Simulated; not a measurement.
Input (PBE0/def2-QZVPP):
A basis named .json is the Basis Set Exchange file of that set.

Input for the program:
```yaml
crystal:
  periodic: [false, false, false]
  atoms:
    - {symbol: C, position_ang: [2.02642509, -0.88903681, 0.36748483]}
    - {symbol: C, position_ang: [0.60912094, -0.47681478, 0.45787108]}
    - {symbol: C, position_ang: [-0.27106483, -0.91193448, -0.74027805]}
    - {symbol: C, position_ang: [-1.54801548, -0.07023102, -0.59721377]}
    - {symbol: C, position_ang: [-1.10961479, 1.23803452, 0.11547125]}
    - {symbol: C, position_ang: [0.38051172, 1.05001014, 0.46223881]}
    - {symbol: H, position_ang: [2.66161842, -0.46909363, -0.40314972]}
    - {symbol: H, position_ang: [2.44426955, -1.65666669, 1.00275911]}
    - {symbol: H, position_ang: [0.16318319, -0.89680487, 1.36633174]}
    - {symbol: H, position_ang: [0.25405574, -0.66253217, -1.66683488]}
    - {symbol: H, position_ang: [-0.46007939, -1.98568894, -0.75100207]}
    - {symbol: H, position_ang: [-2.02048616, 0.12009219, -1.56136181]}
    - {symbol: H, position_ang: [-2.27924696, -0.60418236, 0.01251972]}
    - {symbol: H, position_ang: [-1.26263668, 2.11571025, -0.51320318]}
    - {symbol: H, position_ang: [-1.69858046, 1.39463114, 1.02028606]}
    - {symbol: H, position_ang: [1.01238599, 1.49661122, -0.31079429]}
    - {symbol: H, position_ang: [0.66134068, 1.50775857, 1.41100461]}
basis:
  gaussian:
    orbitals: def2-QZVPP.json
hamiltonian:
  xc: {name: PBE0}
magnetization: {spin_polarized: true, initial_magnetization: 1}
```

Output:

```
Functional definition: PBE0
integrals: 1.37 GiB planned
1728 factors; their error is unknown
0.98 GiB of the device are held for the grids
6.19 GiB of device memory are held for the factors and their scratch space
mean field: 10.26 GiB planned
mean field evaluation 1: about -6381.0368 eV, gradient 5.4e1 eV
mean field evaluation 2: about -6368.6079 eV, gradient 7.3e1 eV
mean field evaluation 4: about -6394.8665 eV, gradient 3.2e0 eV
mean field evaluation 8: about -6394.9187 eV, gradient 7.7e-2 eV
mean field evaluation 16: about -6394.9137 eV, gradient 5.8e-4 eV
mean field -6394.91372325 eV, -235.0087447011 hartree, gradient 7.0e-5 eV, S^2 0.755100; 0 other end points of the search recorded, 0 dependent functions left out
reference -6394.91376876 eV, -235.0087463736 hartree; 24, 23 occupied and 648, 649 virtual orbitals, 1728 factors
Total energy: -6394.91376876 eV, -235.0087463736 hartree
```

It need not be the lowest isomer of its formula.
